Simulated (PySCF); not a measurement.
Gas-phase reaction: 3 SiHF + 2 SiH4 → i-Si4H10 + SiHF3

Computed with PySCF and rigid-rotor harmonic-oscillator thermochemistry at 1 bar. † marks an energy on the PBE0/def2-TZVP geometry and frequencies; other levels use their own. CCSD(T) freezes the core. 6-31G* has spherical d functions here. All species are closed-shell singlets. B3LYP is the form with VWN-RPA correlation. SiHF: computed as isolated molecules; such fragments, hydroxides, amides, oligomers or adducts are transient or little studied in the gas. CCSD(T) isn't extrapolated to the basis-set limit. The harmonic model lacks anharmonicity and excited electronic states, which grow with temperature; levels with a mode under 35 cm⁻¹ are left out. Internal rotation in i-Si4H10 is treated as a harmonic vibration of one conformer, which makes the entropy rough.

ΔH° and ΔS° at 298 K: B3LYP/6-31G* -607 kJ, -439 J/K; B3LYP/def2-TZVP† -589 kJ, -440 J/K; CCSD(T)/def2-SVP† -607 kJ, -440 J/K; HF/6-31G* -600 kJ, -445 J/K.

Question: With the heat capacities included, give log10 K (1 bar) at 500, 600, 800, 1400, 2000 K from B3LYP/6-31G*, B3LYP/def2-TZVP†, CCSD(T)/def2-SVP†, HF/6-31G*.

Answer: 
```json
[
 {"T (K)": "500", "B3LYP/6-31G*": "40.7", "B3LYP/def2-TZVP†": "38.8", "CCSD(T)/def2-SVP†": "40.6", "HF/6-31G*": "39.6"},
 {"T (K)": "600", "B3LYP/6-31G*": "30.2", "B3LYP/def2-TZVP†": "28.7", "CCSD(T)/def2-SVP†": "30.2", "HF/6-31G*": "29.3"},
 {"T (K)": "800", "B3LYP/6-31G*": "17.3", "B3LYP/def2-TZVP†": "16.1", "CCSD(T)/def2-SVP†": "17.3", "HF/6-31G*": "16.5"},
 {"T (K)": "1400", "B3LYP/6-31G*": "1.2", "B3LYP/def2-TZVP†": "0.5", "CCSD(T)/def2-SVP†": "1.1", "HF/6-31G*": "0.5"},
 {"T (K)": "2000", "B3LYP/6-31G*": "-5.0", "B3LYP/def2-TZVP†": "-5.5", "CCSD(T)/def2-SVP†": "-5.0", "HF/6-31G*": "-5.5"}
]
```
